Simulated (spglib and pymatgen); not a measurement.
Space group F-43m (No. 216); a = b = c = 12.5828 Å, α = β = γ = 90.00°

| atom | site | symmetry | x | y | z |
|---|---|---|---|---|---|
| Mg | 16e | .3m | 0.4034 | 0.4034 | 0.4034 |
| Mg | 4d | -43m | 0.7500 | 0.7500 | 0.7500 |
| Si | 48h | ..m | 0.0662 | 0.0662 | 0.7951 |
| Si | 16e | .3m | 0.1784 | 0.1784 | 0.1784 |
| Pd | 24g | 2.mm | 0.0139 | 0.2500 | 0.2500 |
| Pd | 16e | .3m | 0.6230 | 0.6230 | 0.6230 |

Primitive lattice vectors (Å):
```
0.0000  6.2914  6.2914
6.2914  0.0000  6.2914
6.2914  6.2914  0.0000
```

**Question.** Compute the reciprocal basis b1, b2, b3 (a_i·b_j = 2π δ_ij).

**Answer.** rows in 1/Å:
```
-0.4993   0.4993   0.4993
 0.4993  -0.4993   0.4993
 0.4993   0.4993  -0.4993
```

Zone volume 0.4980 Å⁻³.

**Question.** Reduce the Γ-centred 3×3×3 Monkhorst–Pack mesh by symmetry and time reversal: how many points are left?

**Answer.** 4 of 27.

Coordinates from mp-634984 of the Materials Project (computed, not measured). By spglib and pymatgen, symprec 0.01 Å.
